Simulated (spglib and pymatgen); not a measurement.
Simulated powder pattern, Cu Kα, λ = 1.54184 Å (kinematic, ideal powder, no thermal factors, no anomalous dispersion; the 14 strongest lines at most, above 1 %, up to 2θ = 90°):

```json
[
 {"2θ (°)": "11.89", "I/Imax (%)": "18"},
 {"2θ (°)": "19.83", "I/Imax (%)": "46"},
 {"2θ (°)": "31.01", "I/Imax (%)": "100"},
 {"2θ (°)": "31.94", "I/Imax (%)": "21"},
 {"2θ (°)": "33.02", "I/Imax (%)": "61"},
 {"2θ (°)": "35.83", "I/Imax (%)": "49"},
 {"2θ (°)": "39.53", "I/Imax (%)": "17"},
 {"2θ (°)": "39.73", "I/Imax (%)": "12"},
 {"2θ (°)": "41.52", "I/Imax (%)": "24"},
 {"2θ (°)": "47.70", "I/Imax (%)": "12"},
 {"2θ (°)": "48.96", "I/Imax (%)": "11"},
 {"2θ (°)": "55.00", "I/Imax (%)": "11"},
 {"2θ (°)": "62.13", "I/Imax (%)": "14"},
 {"2θ (°)": "65.02", "I/Imax (%)": "21"}
]
```

Q: Pick the candidate that matches the pattern.
(A) GaSb, F-43m (No. 216), a = b = c = 6.1372 Å, α = β = γ = 90.00°
(B) CaGa4, C2/m (No. 12), a = 6.1076 Å, b = 6.0917 Å, c = 6.0850 Å, α = γ = 90.00°, β = 119.71°
(C) CaGa2, P6/mmm (No. 191), a = b = 4.2389 Å, c = 4.4164 Å, α = β = 90.00°, γ = 120.00°
(D) Ca5Ga3, I4/mcm (No. 140), a = b = 7.9263 Å, c = 14.8847 Å, α = β = γ = 90.00°

A: D, Ca5Ga3, I4/mcm (No. 140), a = b = 7.9263 Å, c = 14.8847 Å, α = β = γ = 90.00°

Other candidates: CaGa4, DFT-relaxed, Materials Project mp-2461; CaGa2, DFT-relaxed, Materials Project mp-992; GaSb, DFT-relaxed, Materials Project mp-1156.

Structure: Materials Project mp-1189870, relaxed with DFT. (spglib and pymatgen; tolerance 0.01 Å.)
